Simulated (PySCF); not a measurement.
C4H9FO. Atoms are numbered in the order given.

```xyz
15

C     -2.3482     0.2146     0.2959
C     -0.9872     0.4943    -0.3356
C      0.1298    -0.3341     0.2700
F     -0.1182    -1.6849     0.0504
C      1.5058    -0.0225    -0.3139
O      1.8919     1.3109    -0.0749
H     -2.6050    -0.8515     0.2008
H     -3.1422     0.8033    -0.1884
H     -2.3490     0.4668     1.3694
H     -1.0152     0.2832    -1.4188
H     -0.7030     1.5534    -0.2276
H      0.1560    -0.1851     1.3684
H      2.2340    -0.7539     0.0853
H      1.4677    -0.1594    -1.4064
H      2.0846     1.4063     0.8647
```
Charge 0, spin multiplicity 1.

Coordinates come from a ωB97X-D3(BJ)/def2-SVP optimisation. The values are those of a single conformer.

These are HF/def2-TZVP (PySCF) values and carry that method's errors.

Gas-phase values at a fixed geometry.

- total energy = -331.13990 hartree
- highest occupied level = -12.07 eV
- lowest empty level = 3.44 eV
- orbital gap = 15.51 eV
- dipole moment = 1.62 D
- quadrupole, principal values (traceless, Buckingham form, about the centre of nuclear charge) = -10.41, 1.24, 9.18 D·Å
- mean static polarisability = 51.1 bohr³ (7.58 Å³)
- polarisability, principal values = 48.0, 49.7, 55.8 bohr³
